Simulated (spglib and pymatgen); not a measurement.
An unreduced description of a crystal follows.

```
SrNiGe2
1.0
    2.20120     8.58177     4.17729
    4.40240     0.00000    -4.17729
   -4.40240     0.00000     0.00000
Ge Ni Sr
4 2 2
Direct
  0.16478   0.41337   0.27964
  0.99094   0.73953   0.51888
  0.57618   0.32477   0.39674
  0.57954   0.82813   0.40178
  0.71328   0.46187   0.10239
  0.44244   0.69103   0.69613
  0.29300   0.04159   0.47197
  0.86272   0.11131   0.32655
```

Determine the space group and list the independent atoms.

Orthorhombic, point group mmm, Pearson symbol oS16; the primitive cell holds 8 atoms. Sites, in one of the equivalent choices of origin:

Space group Cmcm (No. 63); a = 4.4024 Å, b = 17.1635 Å, c = 4.1773 Å, α = 90.00°, β = 90.00°, γ = 90.00°

```csv
atom,site,symmetry,x,y,z
Sr,4c,m2m,0.0000,0.1076,0.7500
Ni,4c,m2m,0.0000,0.6823,0.2500
Ge,4c,m2m,0.0000,0.5435,0.2500
Ge,4c,m2m,0.0000,0.2508,0.2500
```

The structure is the DFT-relaxed one (GGA, GGA+U or r2SCAN) of Materials Project entry mp-13513. By spglib and pymatgen, symprec 0.01 Å.
